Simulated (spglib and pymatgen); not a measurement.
Space group P-62m (No. 189); a = b = 7.4674 Å, c = 4.0754 Å, α = β = 90.00°, γ = 120.00°

| atom | site | symmetry | x | y | z |
|---|---|---|---|---|---|
| Ce | 3f | m2m | 0.0000 | 0.5875 | 0.0000 |
| Sn | 3g | m2m | 0.7475 | 0.7475 | 0.5000 |
| Ir | 1a | -62m | 0.0000 | 0.0000 | 0.0000 |
| Ir | 2d | -6.. | 0.3333 | 0.6667 | 0.5000 |

### Question
Generate every atomic position in the conventional cell.

### Answer
9 atoms, in fractional coordinates:

| atom | x | y | z |
|---|---|---|---|
| Ce | 0.0000 | 0.5875 | 0.0000 |
| Ce | 0.4125 | 0.4125 | 0.0000 |
| Ce | 0.5875 | 0.0000 | 0.0000 |
| Sn | 0.0000 | 0.2525 | 0.5000 |
| Sn | 0.2525 | 0.0000 | 0.5000 |
| Sn | 0.7475 | 0.7475 | 0.5000 |
| Ir | 0.0000 | 0.0000 | 0.0000 |
| Ir | 0.3333 | 0.6667 | 0.5000 |
| Ir | 0.6667 | 0.3333 | 0.5000 |

The structure is the DFT-relaxed one (GGA, GGA+U or r2SCAN) of Materials Project entry mp-20835. By spglib and pymatgen, symprec 0.01 Å.
